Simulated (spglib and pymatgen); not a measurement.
Simulated powder pattern, Co Kα, λ = 1.79026 Å (kinematic, ideal powder, no thermal factors, no anomalous dispersion; the 14 strongest lines at most, above 1 %, up to 2θ = 90°):

| 2θ (°) | I/Imax (%) |
|---|---|
| 12.86 | 20 |
| 20.57 | 17 |
| 25.88 | 12 |
| 32.63 | 73 |
| 34.16 | 100 |
| 43.35 | 14 |
| 47.96 | 40 |
| 50.55 | 11 |
| 60.19 | 26 |
| 61.16 | 20 |
| 62.43 | 10 |
| 64.76 | 11 |
| 71.95 | 18 |
| 81.25 | 12 |

Task: To which candidate does the pattern belong?
A) Sr2DyTaO6, P2₁/c (No. 14), a = 5.8584 Å, b = 5.9325 Å, c = 10.1603 Å, α = γ = 90.00°, β = 124.93°
B) Sr2NdTaO6, P2₁/c (No. 14), a = 5.8970 Å, b = 6.0771 Å, c = 10.2825 Å, α = γ = 90.00°, β = 124.83°
C) Sr2ScTaO6, P2₁/c (No. 14), a = 5.7348 Å, b = 5.7619 Å, c = 9.9447 Å, α = γ = 90.00°, β = 125.20°
D) Ba3SrTa2O9, P6₃/mmc (No. 194), a = b = 6.0954 Å, c = 15.9901 Å, α = β = 90.00°, γ = 120.00°

Result: D, Ba3SrTa2O9, P6₃/mmc (No. 194), a = b = 6.0954 Å, c = 15.9901 Å, α = β = 90.00°, γ = 120.00°

Other candidates: Sr2DyTaO6, DFT-relaxed, Materials Project mp-1208889; Sr2NdTaO6, DFT-relaxed, Materials Project mp-1208759; Sr2ScTaO6, DFT-relaxed, Materials Project mp-1208776.

Structure: Materials Project mp-540795, relaxed with DFT. By spglib and pymatgen, symprec 0.01 Å.
